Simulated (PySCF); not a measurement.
BH3OSe. Atoms are numbered in the order given.

```xyz
6

B     -0.5764    -1.1026     0.0000
H     -1.7576    -1.2711     0.0000
O      0.2264    -2.1852     0.0000
H      1.1677    -1.9942     0.0000
Se     0.0061     0.7578     0.0000
H      1.4539     0.4933     0.0000
```

Geometry: PBE0-D3(BJ)/def2-TZVP. One conformer was computed; it need not be the lowest.

All values below come from PBE0/pcSseg-2 run with PySCF.

GIAO shieldings, no solvent; atoms alike by connectivity are averaged. δ = σ(ref) − σ: ¹¹B against BF3 (σ = 88.8 ppm); ¹H against TMS (σ = 31.54 ppm); ¹⁷O against H2O (σ = 327.8 ppm); ⁷⁷Se against Me2Se (σ = 1739.2 ppm), references at their B3LYP-D3(BJ)/def2-TZVP geometries, non-relativistic.

```csv
nucleus,atoms,count,δ (ppm)
¹¹B,B1,1,40.5
¹H,H2,1,6.07
¹H,H4,1,5.40
¹H,H6,1,1.93
¹⁷O,O3,1,189.0
⁷⁷Se,Se5,1,-96.3
```
